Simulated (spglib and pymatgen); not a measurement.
```cif
data_F24In4K4Rb8
_chemical_formula_sum 'K4 Rb8 In4 F24'
_space_group_name_H-M_alt 'Fm-3m'
_space_group_IT_number 225
_space_group_name_Hall '-F 4 2 3'
_cell_length_a 9.29679
_cell_length_b 9.29679
_cell_length_c 9.29679
_cell_angle_alpha 90.000
_cell_angle_beta 90.000
_cell_angle_gamma 90.000
loop_
_atom_site_label
_atom_site_type_symbol
_atom_site_symmetry_multiplicity
_atom_site_Wyckoff_symbol
_atom_site_fract_x
_atom_site_fract_y
_atom_site_fract_z
_atom_site_occupancy
K1 K 4 b 0.50000 0.50000 0.50000 1
Rb1 Rb 8 c 0.25000 0.25000 0.25000 1
In1 In 4 a 0.00000 0.00000 0.00000 1
F1 F 24 e 0.00000 0.00000 0.22659 1
```

Problem. Decompose the zone-centre vibrations into irreducible representations and say which are IR or Raman active.

Solution. Point group m-3m, 10 atoms in the primitive cell, 30 modes. Γ = A1g + Eg + T1g + 2T2g + 5T1u + T2u. Acoustic: T1u. IR active: 4T1u. Raman active: A1g + Eg + 2T2g. Silent: T1g + T2u. (Labels as in phonopy's character tables, standard setting.)

Coordinates from mp-1078205 of the Materials Project (computed, not measured). Worked out with spglib and pymatgen to 0.01 Å.
